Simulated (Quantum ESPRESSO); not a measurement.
A self-consistent single point of RuN2 (P1, 6 atoms in the cell) with Quantum ESPRESSO

Computed with PBEsol, GBRV 1.5 ultrasoft (PBESOL) pseudopotentials (plane waves; Quantum ESPRESSO 7.5).

Input:

```fortran
&CONTROL
    calculation = 'scf',
    prefix = 'RuN2',
    outdir = './work',
    pseudo_dir = './',
    tprnfor = .true.,
    tstress = .true.,
/
&SYSTEM
    ibrav = 0,
    nat = 6,
    ntyp = 2,
    ecutwfc = 40,
    ecutrho = 320,
    occupations = 'smearing',
    smearing = 'fermi-dirac',
    degauss = 0.0073499,
/
&ELECTRONS
    conv_thr = 1e-10,
/
ATOMIC_SPECIES
Ru   101.0700  ru_pbesol_v1.2.uspp.F.UPF
N     14.0070  n_pbesol_v1.2.uspp.F.UPF
ATOMIC_POSITIONS {crystal}
Ru   -0.0046460000    0.0027740000   -0.0179330000
Ru    0.5035990000    0.5008200000    0.5054790000
N     0.3737910000    0.9049080000    0.5130750000
N     0.6110140000    0.0895320000    0.5090440000
N     0.8819670000    0.6032850000    0.0043480000
N     0.1342750000    0.3986820000   -0.0140130000
K_POINTS {automatic}
5 4 8  0 0 0
CELL_PARAMETERS {angstrom}
   4.1132200000     0.0000000000     0.0000000000
   0.0000000000     4.9313000000     0.0000000000
   0.0000000000     0.0000000000     2.7170900000
```

Output, abridged:

```
     G-vector sticks info
     --------------------
     sticks:   dense  smooth     PW     G-vecs:    dense   smooth      PW
     Sum        1849     927    289                36029    12711    2247

     bravais-lattice index     =            0
     lattice parameter (alat)  =       7.7729  a.u.
     unit-cell volume          =     371.9153 (a.u.)^3
     number of atoms/cell      =            6
     number of atomic types    =            2
     number of electrons       =        52.00
     number of Kohn-Sham states=           31
     kinetic-energy cutoff     =      40.0000  Ry
     charge density cutoff     =     320.0000  Ry
     scf convergence threshold =      1.0E-10
     mixing beta               =       0.7000
     number of iterations used =            8  plain     mixing
     Exchange-correlation= SLA  PW   PSX  PSC
                           (   1   4  10   8   0   0   0)

     crystal axes: (cart. coord. in units of alat)
               a(1) = (   1.000000   0.000000   0.000000 )
               a(2) = (   0.000000   1.198890   0.000000 )
               a(3) = (   0.000000   0.000000   0.660575 )

     reciprocal axes: (cart. coord. in units 2 pi/alat)
               b(1) = (  1.000000  0.000000  0.000000 )
               b(2) = (  0.000000  0.834105  0.000000 )
               b(3) = (  0.000000  0.000000  1.513833 )

     ./ru_pbesol_v1.2.uspp.F.UPF
     Pseudo is Ultrasoft + core correction, Zval = 16.0
     Using radial grid of  967 points,  6 beta functions with:
     Q(r) pseudized with  8 coefficients,  rinner =    1.300   1.300   1.300
                                                       1.300   1.300

     ./n_pbesol_v1.2.uspp.F.UPF
     Pseudo is Ultrasoft + core correction, Zval =  5.0
     Using radial grid of  729 points,  4 beta functions with:
     Q(r) pseudized with  8 coefficients,  rinner =    0.900   0.900   0.900

     atomic species   valence    mass     pseudopotential
     Ru               16.00   101.07000     Ru( 1.00)
     N                 5.00    14.00700     N ( 1.00)

     No symmetry found

   Cartesian axes

     site n.     atom                  positions (alat units)
         1        Ru     tau(   1) = (  -0.0046460   0.0033257  -0.0118461  )
         2        Ru     tau(   2) = (   0.5035990   0.6004283   0.3339068  )
         3        N      tau(   3) = (   0.3737910   1.0848855   0.3389245  )
         4        N      tau(   4) = (   0.6110140   0.1073391   0.3362617  )
         5        N      tau(   5) = (   0.8819670   0.7232726   0.0028722  )
         6        N      tau(   6) = (   0.1342750   0.4779760  -0.0092566  )

     number of k points=    82  Fermi-Dirac smearing, width (Ry)=  0.0073
                       cart. coord. in units 2pi/alat
        k(    1) = (   0.0000000   0.0000000   0.0000000), wk =   0.0125000
        k(    2) = (   0.0000000   0.0000000   0.1892291), wk =   0.0250000
        k(    3) = (   0.0000000   0.0000000   0.3784582), wk =   0.0250000
   [... 79 lines left out ...]

     Dense  grid:    36029 G-vectors     FFT dimensions: (  45,  54,  30)

     Smooth grid:    12711 G-vectors     FFT dimensions: (  32,  40,  24)

     Initial potential from superposition of free atoms

     starting charge      49.9999, renormalised to      52.0000

     negative rho (up, down):  1.461E-01 0.000E+00

     Self-consistent Calculation

     iteration #  1     ecut=    40.00 Ry     beta= 0.70
     Davidson diagonalization with overlap
     ethr =  1.00E-02,  avg # of iterations =  2.0

     negative rho (up, down):  1.499E-01 0.000E+00

     total energy              =    -466.32706208 Ry
     estimated scf accuracy    <       3.94813192 Ry

     iteration #  2     ecut=    40.00 Ry     beta= 0.70
     Davidson diagonalization with overlap
     ethr =  7.59E-03,  avg # of iterations =  3.0

     negative rho (up, down):  1.477E-01 0.000E+00

     total energy              =    -466.03571541 Ry
     estimated scf accuracy    <      21.41666286 Ry

     iteration #  3     ecut=    40.00 Ry     beta= 0.70
     Davidson diagonalization with overlap
     ethr =  7.59E-03,  avg # of iterations =  3.2

     negative rho (up, down):  1.462E-01 0.000E+00

     total energy              =    -468.72455218 Ry
     estimated scf accuracy    <       0.07255982 Ry

   [... 12 blocks of this kind left out ...]

     iteration # 16     ecut=    40.00 Ry     beta= 0.70
     Davidson diagonalization with overlap
     ethr =  8.29E-13,  avg # of iterations =  2.0

     negative rho (up, down):  1.483E-01 0.000E+00

     total energy              =    -468.76659696 Ry
     estimated scf accuracy    <          3.7E-10 Ry

     iteration # 17     ecut=    40.00 Ry     beta= 0.70
     Davidson diagonalization with overlap
     ethr =  7.17E-13,  avg # of iterations =  1.0

     negative rho (up, down):  1.483E-01 0.000E+00

     End of self-consistent calculation

          k = 0.0000 0.0000 0.0000 (  1575 PWs)   bands (ev):

   -56.5726 -56.5341 -26.6017 -26.5891 -26.5707 -26.5586 -26.4136 -26.3321
    -4.4133  -2.8569   4.4626   5.0560   7.8136   8.6969  10.1523  10.5039
    10.9049  11.2643  12.3514  13.2651  13.5315  13.5850  13.9596  14.2370
    15.2746  15.7702  15.9363  16.2467  20.3285  21.1742  21.3509

          k = 0.0000 0.0000 0.1892 (  1593 PWs)   bands (ev):

   -56.5648 -56.5264 -26.6761 -26.6437 -26.5812 -26.5542 -26.4059 -26.3252
    -4.2823  -2.7302   4.4505   4.9595   8.0108   8.8062   9.7777  10.7086
    10.9218  11.0390  11.8758  12.4715  13.3795  14.0283  14.2917  14.8329
    15.6125  15.7595  15.8971  15.9248  20.2814  20.8091  20.9952

   [... 80 blocks of this kind left out ...]

     the Fermi energy is    16.1482 ev

!    total energy              =    -468.76659696 Ry
     estimated scf accuracy    <          2.3E-11 Ry
     smearing contrib. (-TS)   =      -0.00585847 Ry
     internal energy E=F+TS    =    -468.76073848 Ry

     The total energy is F=E-TS. E is the sum of the following terms:
     one-electron contribution =     -97.44995854 Ry
     hartree contribution      =      81.97056061 Ry
     xc contribution           =     -72.51435524 Ry
     ewald contribution        =    -380.76698532 Ry

     convergence has been achieved in  17 iterations

     negative rho (up, down):  1.483E-01 0.000E+00

     Forces acting on atoms (cartesian axes, Ry/au):

     atom    1 type  1   force =     0.00519841   -0.01348740    0.02212378
     atom    2 type  1   force =     0.00151628   -0.00863697   -0.01267705
     atom    3 type  2   force =    -0.00847733    0.00544006   -0.00649483
     atom    4 type  2   force =     0.02730639    0.00703048   -0.00224630
     atom    5 type  2   force =     0.01455235   -0.05985519   -0.01305282
     atom    6 type  2   force =    -0.04009611    0.06950902    0.01234722

     Total force =     0.111518     Total SCF correction =     0.000012

     negative rho (up, down):  1.483E-01 0.000E+00
          total   stress  (Ry/bohr**3)                   (kbar)     P=     -141.69
  -0.00105310   0.00026309  -0.00001633         -154.92       38.70       -2.40
   0.00026309  -0.00104930  -0.00002674           38.70     -154.36       -3.93
  -0.00001633  -0.00002674  -0.00078727           -2.40       -3.93     -115.81

   JOB DONE.
```

The run converged in 17 iterations.

The starting cell comes from a database of computed structures (which also holds hypothetical and non-ambient phases and stackings), without a prior relaxation at this level. Its atoms were displaced at random from the sites of space group no. 58. Spin polarisation is off. With a pressure of about -14 GPa the cell is away from its equilibrium volume at this level. Forces in this geometry exceed 1 eV/Å.

Cost on one core of a shared machine: roughly 80 s.
